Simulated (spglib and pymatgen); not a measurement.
Sb$_{2}$Pt$_{3}$ in Ibam

Space group Ibam (No. 72); a = 6.5409 Å, b = 11.0233 Å, c = 5.3493 Å, α = 90.00°, β = 90.00°, γ = 90.00°

```
atom  site  symmetry       x       y       z
----  ----  --------  ------  ------  ------
Sb      8j       ..m  0.2609  0.3457  0.0000
Pt      8j       ..m  0.3720  0.1105  0.0000
Pt      4a       222  0.0000  0.0000  0.2500
```

Q: Describe the stacking of atomic layers parallel to (011) and the surface mesh of an ideal cut.

A: Surface mesh 6.541 Å × 6.945 Å, angle 118.1°, area 40.07 Å². The stacking repeats (up to a lateral shift) every 4.813 Å. Layers (atoms within 0.1 Å grouped), per mesh:

```json
[
 {"layer": "1", "height (Å)": "0.00", "atoms": "Pt", "gap to next (Å)": "0.21"},
 {"layer": "2", "height (Å)": "0.21", "atoms": "Sb", "gap to next (Å)": "0.46"},
 {"layer": "3", "height (Å)": "0.67", "atoms": "Pt", "gap to next (Å)": "0.46"},
 {"layer": "4", "height (Å)": "1.13", "atoms": "Sb", "gap to next (Å)": "0.21"},
 {"layer": "5", "height (Å)": "1.34", "atoms": "Pt", "gap to next (Å)": "1.06"},
 {"layer": "6", "height (Å)": "2.41", "atoms": "Pt", "gap to next (Å)": "0.21"},
 {"layer": "7", "height (Å)": "2.62", "atoms": "Sb", "gap to next (Å)": "0.46"},
 {"layer": "8", "height (Å)": "3.08", "atoms": "Pt", "gap to next (Å)": "0.46"},
 {"layer": "9", "height (Å)": "3.54", "atoms": "Sb", "gap to next (Å)": "0.21"},
 {"layer": "10", "height (Å)": "3.75", "atoms": "Pt", "gap to next (Å)": "1.06"}
]
```

Structure: Materials Project mp-15659, relaxed with DFT. (spglib and pymatgen; tolerance 0.01 Å.)
